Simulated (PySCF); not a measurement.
AlClH₂S, SMILES [SH][AlH][Cl].

Coordinates come from a PBE0-D3(BJ)/def2-TZVP optimisation. Other conformers were not sampled.

These are CAM-B3LYP/def2-TZVPD (PySCF) values and carry that method's errors.

Symmetry labels are those of the subgroup Cs that the program uses (full group Cs).

Question: List the valence orbital energies around the gap with their symmetry. (An estimate is asked for; the answer gives what the named calculation found.)

Answer: 
```json
[
 {"orbital": "HOMO−7", "symmetry": "A'", "energy (eV)": "-22.15"},
 {"orbital": "HOMO−6", "symmetry": "A'", "energy (eV)": "-14.06"},
 {"orbital": "HOMO−5", "symmetry": "A'", "energy (eV)": "-13.07"},
 {"orbital": "HOMO−4", "symmetry": "A'", "energy (eV)": "-11.41"},
 {"orbital": "HOMO−3", "symmetry": "A'", "energy (eV)": "-11.24"},
 {"orbital": "HOMO−2", "symmetry": "A\"", "energy (eV)": "-11.14"},
 {"orbital": "HOMO−1", "symmetry": "A'", "energy (eV)": "-10.14"},
 {"orbital": "HOMO", "symmetry": "A\"", "energy (eV)": "-9.39"},
 {"orbital": "LUMO", "symmetry": "A\"", "energy (eV)": "-0.36"},
 {"orbital": "LUMO+1", "symmetry": "A'", "energy (eV)": "0.03"},
 {"orbital": "LUMO+2", "symmetry": "A'", "energy (eV)": "0.62"},
 {"orbital": "LUMO+3", "symmetry": "A'", "energy (eV)": "1.01"}
]
```
